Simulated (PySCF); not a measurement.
Ligand exchange on a metal centre used in film growth or etching (Nb Cl-OH). Gas-phase values, no solvent. One relaxed conformer stands for each flexible species; it need not be the lowest.

The HOMO–LUMO gap from two functionals at the same geometries (BP86-D3(BJ)/def2-SVP), both in PySCF: PBE-D3(BJ)/def2-TZVP and TPSSh-D3(BJ)/def2-TZVP. 

```json
[
 {"species": "2 of 5 Cl replaced by OH ([Nb(Cl)3(OH)2])", "PBE-D3(BJ)/def2-TZVP (eV)": "3.93", "TPSSh-D3(BJ)/def2-TZVP (eV)": "4.90"},
 {"species": "3 of 5 Cl replaced by OH", "PBE-D3(BJ)/def2-TZVP (eV)": "3.85", "TPSSh-D3(BJ)/def2-TZVP (eV)": "4.86"},
 {"species": "4 of 5 Cl replaced by OH ([Nb(Cl)(OH)4])", "PBE-D3(BJ)/def2-TZVP (eV)": "3.72", "TPSSh-D3(BJ)/def2-TZVP (eV)": "4.74"},
 {"species": "5 of 5 Cl replaced by OH ([Nb(OH)5])", "PBE-D3(BJ)/def2-TZVP (eV)": "4.42", "TPSSh-D3(BJ)/def2-TZVP (eV)": "5.53"}
]
```

Over these rows, drawn at random from the members with no instability flagged (it was tested for open shells, ions and some series alone), PBE minus TPSSh-D3(BJ): mean -1.03 eV, from -1.12 eV to -0.97 eV.
